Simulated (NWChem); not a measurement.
```tsv
	SMILES	formula	geometry optimised at
A	C=C(Cl)Br	C2H2BrCl	PBE0/def2-SVP
B	C=C(Br)I	C2H2BrI	PBE0/def2-SVP
C	[OH][Ga]([OH])[SH]	GaH3SO2	PBE0/def2-SVP
D	[F][Ge][OH]	GeHOF, singlet	PBE0/def2-SVP
```

Problem. Rank by vertical ionisation energy (ΔSCF), lowest first, as NWChem gives it at B3LYP/def2-SVP; def2 core potentials past Kr. Flexible species stand in one conformer each, which need not be the lowest.

Solution. B (9.09 eV), A (9.49 eV), C (9.90 eV), D (10.50 eV)
